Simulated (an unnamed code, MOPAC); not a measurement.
System: Si$_{2}$H$_{5}$, charge -1, multiplicity 1. SMILES: [SiH2-][SiH3]

Atoms: Si1, Si2, H3, H4, H5, H6, H7. Bonds: Si1-Si2, Si1-H3, Si1-H4, Si2-H5, Si2-H6, Si2-H7.

Bond lengths (Å) and angles (degrees) optimised at PM6 with MOPAC; MNDO with MOPAC; B3LYP/LANL2DZ with the unnamed code, each started from the B3LYP-D3(BJ)/def2-TZVP structure (unnamed code) of the last column. A row stands for all coordinates that are equal there; 9 of 10 kinds are shown. No wavenumbers were computed at MNDO, B3LYP/LANL2DZ, so these may be saddle points.

| coordinate | PM6 | MNDO | B3LYP/LANL2DZ | B3LYP-D3(BJ)/def2-TZVP |
|---|---|---|---|---|
| Si1-Si2 | 2.055 | 2.001 | 2.424 | 2.376 |
| Si1-H3 | 1.538 | 1.381 | 1.544 | 1.536 |
| Si2-H5 | 1.505 | 1.403 | 1.517 | 1.511 |
| Si2-H6 | 1.515 | 1.402 | 1.509 | 1.508 |
| Si2-Si1-H3 | 119.3 | 123.2 | 94.5 | 92.7 |
| Si1-Si2-H5 | 132.1 | 117.4 | 123.7 | 122.6 |
| Si1-Si2-H6 | 108.1 | 116.2 | 112.8 | 113.3 |
| H3-Si1-H4 | 105.0 | 113.6 | 94.8 | 94.7 |
| H5-Si2-H6 | 100.3 | 101.1 | 101.4 | 101.5 |

Mean signed difference of all 6 bond lengths from B3LYP-D3(BJ)/def2-TZVP: PM6 -0.052 Å, MNDO -0.168 Å, B3LYP/LANL2DZ 0.012 Å.
